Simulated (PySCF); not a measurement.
Gas-phase reaction: InCl3 + 3 NH → InCl3.NH3 + N2

Method: PySCF energies plus ideal-gas RRHO corrections (1 bar). † marks an energy on the PBE0/def2-TZVP geometry and frequencies; other levels use their own. MP2 freezes the core. Open shells (unrestricted): NH (multiplicity 3); the rest are closed-shell singlets. In: scalar-relativistic def2 core potential, no spin-orbit coupling. Adducts (InCl3.NH3) have no counterpoise correction, and HF, PBE, BLYP, B3LYP and PBE0 lack dispersion. InCl3.NH3: computed as isolated molecules; such fragments, hydroxides, amides, oligomers or adducts are transient or little studied in the gas. MP2 isn't extrapolated to the basis-set limit; its ΔH°(298 K) is -1265.0 kJ in def2-SVP and -1287.8 kJ in def2-TZVPP. The harmonic model lacks anharmonicity and excited electronic states, which grow with temperature; levels with a mode under 35 cm⁻¹ are left out. Soft modes under 120 cm⁻¹ make the harmonic entropy rough for InCl3, InCl3.NH3.

ΔH° and ΔS° at 298 K: MP2/def2-TZVPP† -1288 kJ, -284 J/K; PBE0/def2-SVP† -1207 kJ, -284 J/K; PBE0/def2-TZVP -1183 kJ, -284 J/K; ωB97M-V/def2-TZVP† -1234 kJ, -284 J/K; ωB97X-V/def2-TZVP† -1233 kJ, -284 J/K.

**Question.** With the heat capacities included, give log10 K (1 bar) at 1000, 1200, 1400, 1800, 2000 K from MP2/def2-TZVPP†, PBE0/def2-SVP†, PBE0/def2-TZVP, ωB97M-V/def2-TZVP†, ωB97X-V/def2-TZVP†.

**Answer.** 
| T (K) | MP2/def2-TZVPP† | PBE0/def2-SVP† | PBE0/def2-TZVP | ωB97M-V/def2-TZVP† | ωB97X-V/def2-TZVP† |
|---|---|---|---|---|---|
| 1000 | 52.2 | 48.0 | 46.7 | 49.4 | 49.4 |
| 1200 | 41.0 | 37.5 | 36.5 | 38.7 | 38.6 |
| 1400 | 33.0 | 30.0 | 29.1 | 31.0 | 31.0 |
| 1800 | 22.4 | 20.1 | 19.4 | 20.9 | 20.8 |
| 2000 | 18.7 | 16.6 | 16.0 | 17.3 | 17.3 |
